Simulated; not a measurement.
The program is run on BeO (P6_3mc, 8 atoms in the cell), and the run fails. The aim is a self-consistent single point with DFT, PBE, plane waves, PAW files.

Cell that was meant: a = 2.7143 Å, b = 2.7143 Å, c = 8.8860 Å, α = 90.00°, β = 90.00°, γ = 120.00°.

Part of the input:

Input for the program:
```yaml
  pseudopotentials: { paw: { folder: ./paw }, kind: paw }
scf:
  occupations: { method: cold, width: 0.1 }
  max_iter: 4
output:
  forces: true
  eigenvalues: true
```

The program printed (abridged):

```
SCF iter   1: F=—  HF=-2654.728636 eV  |F-HF|=—  |Δ(HF+E_count)|=         —  Δρ=1.23e-1  dr2=7.70e0  ethr=3.10e-3  ⟨swp⟩=6.5  Hψ=3993  notcnv=0  defer=3
all-band conjugate gradients solve this SCF's bands
preconditioner: auto → none
SCF iter   2: F=—  HF=-2652.758421 eV  |F-HF|=—  |Δ(HF+E_count)|=    1.97e0  S|Δr|=    0.00e0  Δρ=3.42e-2  dr2=4.12e-1  ethr=3.10e-3  ⟨swp⟩=7.2  Hψ=6223  notcnv=0
SCF iter   3: F=—  HF=-2652.784471 eV  |F-HF|=—  |Δ(HF+E_count)|=   2.61e-2  S|Δr|=    0.00e0  Δρ=1.29e-2  dr2=6.36e-2  ethr=1.29e-3  ⟨swp⟩=5.8  Hψ=4533  notcnv=0
SCF iter   4: F=—  HF=-2652.801837 eV  |F-HF|=—  |Δ(HF+E_count)|=   1.74e-2  S|Δr|=    0.00e0  Δρ=7.15e-4  dr2=1.61e-4  ethr=1.99e-4  ⟨swp⟩=5.0  Hψ=4352  notcnv=0
Error: did not converge after 4 iterations: dr2 = 1.61e-4 (threshold 1.00e-7), under the density mixer `msr1`, which `scf.mixing.algorithm: auto` chose by the deck's other keys (type `scf.mixing.algorithm: msr1` to keep it); raise `scf.max_iter`, which need not help a stalled SCF, or adjust the mixing (`scf.mixing`) or, under a smearing, its width (`scf.occupations.width`, in either direction: another width is another result); this SCF holds its density and magnetisation to the symmetry operations that it keeps, and cannot end on a state that breaks one of them: if the state sought breaks one, re-run with `crystal.symmetry.detect: false`, without `crystal.symmetry.time_reversal: [...]
```

**Question.** Diagnose the run.

**Answer.** The fault is an iteration limit that is too low. The loop is cut before its threshold is met, so whatever is printed at the end is not self-consistent. To fix it, raise the limit, or leave it to the default. The run ended unconverged after 4 iterations.

The sound input it was made from differs as follows (other fixes are possible):
```diff
-  max_iter: 4
```

With that input, the run converged in 7 iterations: free energy E − TS (on the zero of these files) -2652.8020 eV; top of the valence band (on the code's own zero) 5.58 eV; gap on the k-point mesh 7.29 eV; pressure -2.37 GPa; largest force (vector length) 0.218 eV/Å (DFT, PBE, plane waves, PAW files).

On the sound input: the starting cell was generated: these elements placed on a structure prototype, without a prior relaxation; it need not be a known phase or ordering of this composition. Its lattice was rescaled by a random factor within 2.5 % of one. The program's pressure includes its estimate of the finite-basis (Pulay) stress. Without the estimate this run gives -2.88 GPa.
